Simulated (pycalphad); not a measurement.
An equivalent pycalphad script:

```python
from pycalphad import Database, equilibrium, calculate, variables as v
import numpy as np
db = Database('COST507.tdb')
comps = ['TA', 'AL', 'VA']
phases = ['AL3M_D022', 'AL3TA2_H', 'AL3TA2_L', 'BCC_A2', 'FCC_A1', 'LIQUID', 'SIGMA']
eq = equilibrium(db, comps, phases, {v.X('AL'): 0.186, v.T: np.arange(3050, 499, -50), v.P: 101325, v.N: 1}, output=['HM', 'SM'])
```

Source of the numbers: pycalphad with the COST 507 light-alloy database (1999); pressure 1 atm. No gas phase is included, though pure Al would boil below 3050 K. The data set is of 1999 and partly superseded. Phase fractions are per mole of atoms. Kinetics are ignored, which matters at the lower temperatures.

Results at three of the temperatures:

```
T = 2600.00 K, P = 101325 Pa, N = 1 mol of atoms
G = -205561 J/mol, H = 70584 J/mol, S = 106.21 J/(mol K)  (SER reference)
chemical potentials (J/mol): Ta -199222, Al -233303
phase             fraction      x(Ta)      x(Al)
LIQUID              0.5709     0.7154     0.2846
BCC_A2              0.4291     0.9452     0.0548
```

```
T = 2350.00 K, P = 101325 Pa, N = 1 mol of atoms
G = -179698 J/mol, H = 56843 J/mol, S = 100.66 J/(mol K)  (SER reference)
chemical potentials (J/mol): Ta -174640, Al -201833
phase             fraction      x(Ta)      x(Al)
BCC_A2              0.6433     0.8997     0.1003
LIQUID              0.3567     0.6595     0.3405
```

```
T = 750.00 K, P = 101325 Pa, N = 1 mol of atoms
G = -49191 J/mol, H = -3301 J/mol, S = 61.19 J/(mol K)  (SER reference)
chemical potentials (J/mol): Ta -37334, Al -101081
phase             fraction      x(Ta)      x(Al)
SIGMA               0.6919     0.7333     0.2667
BCC_A2              0.3081     0.9953     0.0047
```

Changes of the phase set, refined by bisection:

| T (K) | phases above | phases below |
|---|---|---|
| 2917.0 | liquid | bcc + liquid |
| 2270.5 | bcc + liquid | bcc + SIGMA |

Database names, with the compositions (at.%) that they take in these runs: SIGMA: Ta 72 Al 27. BCC_A2 is bcc.
